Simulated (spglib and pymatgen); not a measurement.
```
CELL_PARAMETERS angstrom
      7.35361     0.00000     0.00000
      0.00000    10.37093     0.00000
     -0.73454     0.00000     9.23713
ATOMIC_POSITIONS crystal
  K  0.42190 0.08640 0.94990
  K  0.57810 0.58640 0.05010
  K  0.07160 0.69630 0.55530
  K  0.92840 0.19630 0.44470
  Fe 0.50980 0.94090 0.43370
  Fe 0.49020 0.44090 0.56630
  Fe 0.99240 0.84360 0.06580
  Fe 0.00760 0.34360 0.93420
  Cl 0.46480 0.61160 0.70470
  Cl 0.53520 0.11160 0.29530
  Cl 0.22340 0.42190 0.44150
  Cl 0.77660 0.92190 0.55850
  Cl 0.29100 0.97160 0.57920
  Cl 0.70900 0.47160 0.42080
  Cl 0.03220 0.17610 0.79130
  Cl 0.96780 0.67610 0.20870
  Cl 0.93430 0.52040 0.81370
  Cl 0.06570 0.02040 0.18630
  Cl 0.79270 0.31050 0.08270
  Cl 0.20730 0.81050 0.91730
  Cl 0.44380 0.76650 0.30720
  Cl 0.55620 0.26650 0.69280
  Cl 0.27580 0.36430 0.05600
  Cl 0.72420 0.86430 0.94400
```

Task: Compute the reciprocal basis b1, b2, b3 (a_i·b_j = 2π δ_ij).

Result: rows in 1/Å:
```
0.8544  0.0000  0.0679
0.0000  0.6058  0.0000
0.0000  0.0000  0.6802
```

Zone volume 0.3521 Å⁻³.

Task: Reduce the Γ-centred 6×6×6 Monkhorst–Pack mesh by symmetry and time reversal: how many points are left?

Result: 80 of 216.

Coordinates from mp-28435 of the Materials Project (computed, not measured). By spglib and pymatgen, symprec 0.01 Å.
